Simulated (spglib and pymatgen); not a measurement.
**Mn$_{4}$As$_{3}$ structure problem**

Consider the following.

```
Mn4As3
1.0
    6.50496    -1.76745     0.00000
    6.50496     1.76745     0.00000
   -2.24967     0.00000     9.12641
Mn As
8 6
Direct
  0.21720   0.21720   0.16590
  0.78280   0.78280   0.83410
  0.34310   0.34310   0.54980
  0.65690   0.65690   0.45020
  0.43220   0.43220   0.28760
  0.56780   0.56780   0.71240
  0.00000   0.00000   0.50000
  0.00000   0.00000   0.00000
  0.06250   0.06250   0.27330
  0.93750   0.93750   0.72670
  0.18650   0.18650   0.65340
  0.81350   0.81350   0.34660
  0.36170   0.36170   0.02080
  0.63830   0.63830   0.97920
```

What is the symmetry of this crystal? Give space group, standard cell and sites.

Monoclinic, point group 2/m, Pearson symbol mS28; the primitive cell holds 14 atoms. Sites, in one of the equivalent choices of origin:

Space group C2/m (No. 12); a = 13.010 Å, b = 3.535 Å, c = 9.400 Å, α = γ = 90.00°, β = 103.85°

| atom | site | symmetry | x | y | z |
|---|---|---|---|---|---|
| Mn | 4i | m | 0.2172 | 0.0000 | 0.1659 |
| Mn | 4i | m | 0.3431 | 0.0000 | 0.5498 |
| Mn | 4i | m | 0.4322 | 0.0000 | 0.2876 |
| Mn | 2c | 2/m | 0.5000 | 0.5000 | 0.5000 |
| Mn | 2a | 2/m | 0.0000 | 0.0000 | 0.0000 |
| As | 4i | m | 0.0625 | 0.0000 | 0.2733 |
| As | 4i | m | 0.1865 | 0.0000 | 0.6534 |
| As | 4i | m | 0.3617 | 0.0000 | 0.0208 |

The structure is the DFT-relaxed one (GGA, GGA+U or r2SCAN) of Materials Project entry mp-9305. Analysis: spglib and pymatgen, 0.01 Å.
